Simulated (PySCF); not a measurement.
Gas-phase reaction: GeO2 + I2 = GeI2 + 2 O

Computed with PySCF and rigid-rotor harmonic-oscillator thermochemistry at 1 bar. † marks an energy on the PBE0/def2-TZVP geometry and frequencies. Open shells (unrestricted): O (multiplicity 3, electronic degeneracy 9); the rest are closed-shell singlets. Spin-orbit splitting is ignored; it lowers the true energy and changes the entropy of O. B3LYP is the form with VWN-RPA correlation. I: scalar-relativistic def2 core potential, no spin-orbit coupling. Ge: all electrons, no relativistic terms. GeO2: computed as isolated molecules; such fragments, hydroxides, amides, oligomers or adducts are transient or little studied in the gas. The harmonic model lacks anharmonicity and excited electronic states, which grow with temperature; levels with a mode under 35 cm⁻¹ are left out. Soft modes under 120 cm⁻¹ make the harmonic entropy rough for GeI2.

ΔH° and ΔS° at 298 K: B3LYP/def2-TZVP† 538 kJ, 154 J/K; BLYP/def2-TZVP† 608 kJ, 154 J/K; HF/def2-TZVP† 45 kJ, 154 J/K; M06-2X/def2-TZVP† 540 kJ, 154 J/K.

Problem. With the heat capacities included, give log10 K (1 bar) at 800, 1200, 1600, 1800, 2000 K from B3LYP/def2-TZVP†, BLYP/def2-TZVP†, HF/def2-TZVP†, M06-2X/def2-TZVP†.

Solution. 
| T (K) | B3LYP/def2-TZVP† | BLYP/def2-TZVP† | HF/def2-TZVP† | M06-2X/def2-TZVP† |
|---|---|---|---|---|
| 800 | -26.9 | -31.5 | 5.3 | -27.0 |
| 1200 | -15.1 | -18.2 | 6.3 | -15.2 |
| 1600 | -9.2 | -11.5 | 6.9 | -9.2 |
| 1800 | -7.2 | -9.2 | 7.1 | -7.3 |
| 2000 | -5.6 | -7.5 | 7.2 | -5.7 |
